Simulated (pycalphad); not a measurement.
Computed with pycalphad from the COST 507 light-alloy database (1999), at 1 atm. The data set is of 1999 and partly superseded. Amounts are mole fractions of atoms. Kinetics are ignored, which matters at the lower temperatures.

Question: Give the equilibrium state of Al-0.42Cu-0.52Mg (at.%) at 500 K.

Answer: fcc, fraction 0.987, with 0.07 Cu, 0.28 Mg at.%; SPHASE, fraction 0.010, with 25.0 Cu, 25.0 Mg at.%; ALCU_THETA, fraction 0.003, with 33.3 Cu, no Mg at.%.

Question: Give the equilibrium state of Al-0.42Cu-0.52Mg (at.%) at 400 K.

Answer: fcc, fraction 0.983, with 0.01 Cu, 0.11 Mg at.%; SPHASE, fraction 0.017, with 25.0 Cu, 25.0 Mg at.%.

Database names, with the compositions (at.%) that they take in these runs: ALCU_THETA: Al 67 Cu 33; SPHASE: Al 50 Cu 25 Mg 25. An entry "none" or "no" means that the model of the phase leaves that element out.
